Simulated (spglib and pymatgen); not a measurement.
## AlBO3: a form to analyse

```cif
data_Al6B6O18
_chemical_formula_sum 'Al6 B6 O18'
_space_group_name_H-M_alt 'R-3c :H'
_space_group_IT_number 167
_space_group_name_Hall '-R 3 2"c'
_cell_length_a 4.50548
_cell_length_b 4.50548
_cell_length_c 13.90292
_cell_angle_alpha 90.000
_cell_angle_beta 90.000
_cell_angle_gamma 120.000
loop_
_atom_site_label
_atom_site_type_symbol
_atom_site_symmetry_multiplicity
_atom_site_Wyckoff_symbol
_atom_site_fract_x
_atom_site_fract_y
_atom_site_fract_z
_atom_site_occupancy
Al1 Al 6 b 0.00000 0.00000 0.00000 1
B1 B 6 a 0.00000 0.00000 0.25000 1
O1 O 18 e 0.30791 0.30791 0.25000 1
```

Task: Compute the powder pattern for Co Kα radiation (λ = 1.79026 Å).

Result: Simulated powder pattern, Co Kα, λ = 1.79026 Å (kinematic, ideal powder, no thermal factors, no anomalous dispersion; the 30 strongest lines at most, above 1 %, up to 2θ = 90°):

```
2θ (°)  I/Imax (%)          hkl
------  ----------  -----------
30.51           23   (0 1 -1 2)
40.35          100   (1 0 -1 4)
45.45           13       (0006)
46.83          5.1   (1 1 -2 0)
52.44           89   (1 1 -2 3)
56.92           17   (2 0 -2 2)
63.49           12   (0 2 -2 4)
67.31           45   (1 1 -2 6)
68.65           19   (0 1 -1 8)
75.23          1.9   (2 1 -3 1)
76.70           10   (1 2 -3 2)
82.50           16   (2 1 -3 4)
86.23          2.1  (1 0 -1 10)
86.79          1.2   (1 2 -3 5)
86.98           33   (3 0 -3 0)
87.23          5.5   (2 0 -2 8)
89.27           13   (1 1 -2 9)
```

Structure: Materials Project mp-8110, relaxed with DFT. (spglib and pymatgen; tolerance 0.01 Å.)
